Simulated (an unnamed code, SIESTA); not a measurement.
An unnamed-code input for a self-consistent single point of TiZn3 (P1, 4 atoms in the cell) (DFT, LDA (PW92), plane waves, default PAW files made with PBE):

Input for the unnamed code:
```yaml
crystal:
  lattice:
    - [3.880830, 0.000000, 0.000000]
    - [0.000000, 3.880830, 0.000000]
    - [0.000000, 0.000000, 3.880830]
  atoms:
    - { symbol: Ti, position: [-0.004588, 0.009714, 0.000994] }
    - { symbol: Zn, position: [0.002478, 0.498215, 0.495473] }
    - { symbol: Zn, position: [0.513313, 0.004671, 0.500725] }
    - { symbol: Zn, position: [0.488797, 0.487399, 0.002808] }
kpoints:
  mp_grid: { grid: [5, 5, 5] }
hamiltonian:
  xc: lda
  pseudopotentials: { kind: paw }
scf:
  occupations: { method: fermi_dirac, width: 0.136 eV }
output:
  forces: true
  eigenvalues: true
  stress: true
```

Q: Give the SIESTA input for the same structure, mesh, smearing and functional.

A: One input that does it (others would too):

```
# files in the folder: Ti.psml Zn.psml (PseudoDojo LDA standard)
SystemName  TiZn3
SystemLabel TiZn3

NumberOfAtoms                4
NumberOfSpecies              2
%block ChemicalSpeciesLabel
  1 22 Ti
  2 30 Zn
%endblock ChemicalSpeciesLabel
LatticeConstant              1.0 Ang
%block LatticeVectors
     3.880830000    0.000000000    0.000000000
     0.000000000    3.880830000    0.000000000
     0.000000000    0.000000000    3.880830000
%endblock LatticeVectors
AtomicCoordinatesFormat      Ang
%block AtomicCoordinatesAndAtomicSpecies
    -0.017805248    0.037698383    0.003857545  1
     0.009616697    1.933487718    1.922846483  2
     1.992080490    0.018127357    1.943228602  2
     1.896938062    1.891512661    0.010897371  2
%endblock AtomicCoordinatesAndAtomicSpecies

XC.functional                LDA
XC.authors                   PW92
PAO.BasisSize                TZP
PAO.EnergyShift              0.005 Ry
MeshCutoff                   400 Ry
%block kgrid.MonkhorstPack
    5   0   0  0.0
    0   5   0  0.0
    0   0   5  0.0
%endblock kgrid.MonkhorstPack
OccupationFunction           FD
ElectronicTemperature        1578.21 K

MaxSCFIterations             150
SCF.Mixer.Method             Pulay
SCF.Mixer.Weight             0.25
SCF.Mixer.History            6
SCF.DM.Tolerance             1.0E-04
Diag.ParallelOverK           true
WriteForces                  true
```

Basis, cutoffs, solver keys and any potentials are the target program's own. This input uses DFT, LDA PW92, numerical atomic orbitals TZP, PseudoDojo LDA standard norm-conserving potentials (rewritten from UPF to PSML). LDA parametrisations can differ slightly between programs.

The starting cell comes from a database of computed structures (which also holds hypothetical and non-ambient phases and stackings), without a prior relaxation at this level. Its atoms were displaced at random from the sites of space group no. 221.
